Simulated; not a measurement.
H4O4Zr, charge -1, doublet, geometry from GFN2-xTB (such geometries of metal compounds can be far from the true shape) (the multiplicity is a formal guess) (all electrons, no relativity) (a gas-phase anion, which may not be bound at this level). Base run: the program with HF/3-21G.

The input:
Input for the program:
```yaml
crystal:
  periodic: [false, false, false]
  atoms:
    - {symbol: Zr, position_ang: [-0.00000000, 0.00000000, 0.00000000]}
    - {symbol: O, position_ang: [1.83847888, 0.16138892, -0.69270005]}
    - {symbol: H, position_ang: [2.16155691, 0.97998391, -0.27283037]}
    - {symbol: O, position_ang: [0.50617592, 0.27569578, 1.88511594]}
    - {symbol: H, position_ang: [1.24883867, -0.34422648, 2.00724769]}
    - {symbol: O, position_ang: [-1.09156123, 1.08410997, -1.23251126]}
    - {symbol: H, position_ang: [-1.29839809, 0.45934926, -1.95199739]}
    - {symbol: O, position_ang: [-1.25309357, -1.52119466, 0.04009537]}
    - {symbol: H, position_ang: [-2.11199749, -1.09510669, 0.21758008]}
basis:
  gaussian:
    orbitals: 3-21G.json
hamiltonian:
  xc: hf
total_charge: -1
magnetization: {spin_polarized: true, initial_magnetization: 1}
```
The basis file holds 3-21G in the JSON format of the Basis Set Exchange.

Variants of this job, named by their change:

```
change                                                           ΔE vs base (mEh)
---------------------------------------------------------------  ----------------
base                                                                        0.000
forces = on                                                                 0.000
lower_state_search = full                                                   0.000
accuracy = high                                                            -0.029
lower_state_search = light                                                  0.000
point_charge = charge:0.5 position_ang:1.4885, 4.5568, -2.4619            -49.577
nuclear_model = gaussian                                                   18.608
lower_state_search = off                                                    0.000
point_charge = charge:1.0 position_ang:1.5036, -4.4305, -2.6741            -111.2
```

A gas-phase anion may not be bound at this level; its values then depend on the basis.
